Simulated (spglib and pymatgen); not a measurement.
# LaBr: a form to analyse

```
CELL_PARAMETERS angstrom
      2.06605     1.19283    10.63456
     -2.06605     1.19283    10.63456
      0.00000    -2.38566    10.63456
ATOMIC_POSITIONS crystal
  La 0.88011 0.88011 0.88011
  La 0.11989 0.11989 0.11989
  Br 0.60743 0.60743 0.60743
  Br 0.39257 0.39257 0.39257
```

Question: Give the reciprocal lattice vectors (with 2π) and the volume of the Brillouin zone.

Answer: rows in 1/Å:
```
 1.5206   0.8779   0.1969
-1.5206   0.8779   0.1969
 0.0000  -1.7558   0.1969
```

Zone volume 1.577 Å⁻³.

Question: How many irreducible k-points remain of a Γ-centred 12×12×12 mesh, with time reversal?

Answer: 189 of 1728.

Structure: Materials Project mp-27679, relaxed with DFT. (spglib and pymatgen; tolerance 0.01 Å.)
